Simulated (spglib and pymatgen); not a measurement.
# BaEr2Si3O10: a form to analyse

Space group P2₁/m (No. 11); a = 5.379 Å, b = 12.156 Å, c = 6.822 Å, α = γ = 90.00°, β = 106.66°

```tsv
atom	site	symmetry	x	y	z
Ba	2e	m	0.2410	0.2500	0.9791
Er	4f	1	0.8448	0.0999	0.3177
Si	2e	m	0.4191	0.2500	0.5112
Si	4f	1	0.3048	0.5599	0.2134
O	2e	m	0.6339	0.2500	0.3877
O	2e	m	0.1233	0.2500	0.3642
O	4f	1	0.4524	0.1426	0.6616
O	4f	1	0.4385	0.0560	0.1933
O	4f	1	0.1627	0.6207	0.0004
O	4f	1	0.1023	0.5490	0.3523
```

Primitive lattice vectors (Å):
```
 5.3795   0.0000   0.0000
 0.0000  12.1565   0.0000
-1.9553   0.0000   6.5358
```

Give the reciprocal lattice vectors (with 2π) and the volume of the Brillouin zone.

rows in 1/Å:
```
1.1680  0.0000  0.3494
0.0000  0.5169  0.0000
0.0000  0.0000  0.9613
```

Zone volume 0.5804 Å⁻³.

How many irreducible k-points remain of a Γ-centred 5×2×4 mesh, with time reversal?

22 of 40.

The structure is the DFT-relaxed one (GGA, GGA+U or r2SCAN) of Materials Project entry mp-1195744. Worked out with spglib and pymatgen to 0.01 Å.
